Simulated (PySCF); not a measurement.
Gas-phase reaction: N + SiH + 2 Cl + HCl ⇌ SiCl3NH2

Method: PySCF energies plus ideal-gas RRHO corrections (1 bar). † marks an energy on the PBE0/def2-TZVP geometry and frequencies; other levels use their own. 6-31G* has spherical d functions here. Open shells (unrestricted): N (multiplicity 4), SiH (multiplicity 2, electronic degeneracy 4), Cl (multiplicity 2, electronic degeneracy 6); the rest are closed-shell singlets. Spin-orbit splitting is ignored; it lowers the true energy and changes the entropy of SiH, Cl. B3LYP is the form with VWN-RPA correlation. SiCl3NH2: computed as isolated molecules; such fragments, hydroxides, amides, oligomers or adducts are transient or little studied in the gas. The harmonic model lacks anharmonicity and excited electronic states, which grow with temperature; levels with a mode under 35 cm⁻¹ are left out. Internal rotation in SiCl3NH2 is treated as a harmonic vibration of one conformer, which makes the entropy rough.

```csv
level,"ΔE electronic, kJ","ΔH°(298 K), kJ","ΔS°(298 K), J/K","ΔG°(1800 K), kJ"
B3LYP/6-31G*,-1517,-1479,-516,-551
HF/6-31G*,-1086,-1044,-520,-108
PBE/def2-TZVP†,-1660,-1622,-515,-696
r2SCAN/def2-TZVP†,-1647,-1609,-515,-683
ωB97M-V/def2-TZVP†,-1654,-1615,-515,-689
```
ΔH° is lowest at PBE/def2-TZVP† and highest at HF/6-31G*. No reference value is set beside these.
